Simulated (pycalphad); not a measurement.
All values are pycalphad results on the COST 507 light-alloy database (1999) (1 atm), not direct measurements. The data set is of 1999 and partly superseded.

Molar enthalpy of Al-0.69Zn-1.18Sn (at.%) in equilibrium (SER reference):

```
T (K)  H (kJ/mol)           phases
-----  ----------  ---------------
1100        34.38           LIQUID
1060        33.11           LIQUID
1020        31.85           LIQUID
980         30.58           LIQUID
960         29.94           LIQUID
940         29.31           LIQUID
900         19.49  FCC_A1 + LIQUID
860         16.45  FCC_A1 + LIQUID
820         14.85  FCC_A1 + LIQUID
780         13.54  FCC_A1 + LIQUID
740         12.29  FCC_A1 + LIQUID
700         11.08  FCC_A1 + LIQUID
660          9.90  FCC_A1 + LIQUID
620          8.74  FCC_A1 + LIQUID
580          7.60  FCC_A1 + LIQUID
540          6.48  FCC_A1 + LIQUID
500          5.39  FCC_A1 + LIQUID
480          4.76  FCC_A1 + BCT_A5
460          4.23  FCC_A1 + BCT_A5
420          3.17  FCC_A1 + BCT_A5
380          2.14  FCC_A1 + BCT_A5
```

Cooling from 940 K to 480 K, across the freezing range, releases 24.5 kJ/mol, or 867 J/g. The slope is 32 J/(mol K) in the liquid and 27 J/(mol K) just below the solidus, where it includes any heat of precipitation. Liquidus 923 K, solidus 497 K. Changes were sought between steps of 20 K, so a narrower field can be missed.

FCC_A1 is fcc; BCT_A5 is bct (Sn).
